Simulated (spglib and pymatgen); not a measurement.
```yaml
crystal:
  lattice:
    - [4.30115, 0.00000, 0.00000]
    - [0.00000, 3.63346, 0.00000]
    - [-1.94217, 0.00000, 5.63615]
  atoms:
    - { symbol: Y, position: [0.33176, 0.75000, 0.68921] }
    - { symbol: Y, position: [0.66824, 0.25000, 0.31079] }
    - { symbol: H, position: [0.01746, 0.25000, 0.92025] }
    - { symbol: H, position: [0.98254, 0.75000, 0.07975] }
    - { symbol: O, position: [0.23380, 0.25000, 0.44889] }
    - { symbol: O, position: [0.76620, 0.75000, 0.55111] }
    - { symbol: O, position: [0.24857, 0.25000, 0.93790] }
    - { symbol: O, position: [0.75143, 0.75000, 0.06210] }
```

### Question
Convert this structure to an XYZ file.

### Answer

```xyz
8
Lattice="4.3011 0.0000 0.0000 0.0000 3.6335 0.0000 -1.9422 0.0000 5.6361" Properties=species:S:1:pos:R:3 pbc="T T T"
Y      0.0884     2.7251     3.8845
Y      2.2706     0.9084     1.7517
H     -1.7122     0.9084     5.1867
H      4.0712     2.7251     0.4495
O      0.1338     0.9084     2.5300
O      2.2252     2.7251     3.1061
O     -0.7524     0.9084     5.2861
O      3.1114     2.7251     0.3500
```

Coordinates from mp-626151 of the Materials Project (computed, not measured). By spglib and pymatgen, symprec 0.01 Å.
